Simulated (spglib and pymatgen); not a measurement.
Ni21(B3Sb)2: cubic, a = 10.4897 Å, b = 10.4897 Å, c = 10.4897 Å, α = 90.00°, β = 90.00°, γ = 90.00°.

### Question
Give the spacings of the planes (121) and (2 3 -2) and the angle between them.

### Answer
d(121) = 4.282 Å, d(2 3 -2) = 2.544 Å, angle between normals 53.6°; both lie in the zone [-7 4 -1].

### Question
Compute d for (231) and (1 2 -2) and their interplanar angle.

### Answer
d(231) = 2.803 Å, d(1 2 -2) = 3.497 Å, angle between normals 57.7°; both lie in the zone [-8 5 1].

### Question
Compute d for (-2 1 1) and (230) and their interplanar angle.

### Answer
d(-2 1 1) = 4.282 Å, d(230) = 2.909 Å, angle between normals 96.5°; both lie in the zone [-3 2 -8].

The structure is the DFT-relaxed one (GGA, GGA+U or r2SCAN) of Materials Project entry mp-10123. By spglib and pymatgen, symprec 0.01 Å.
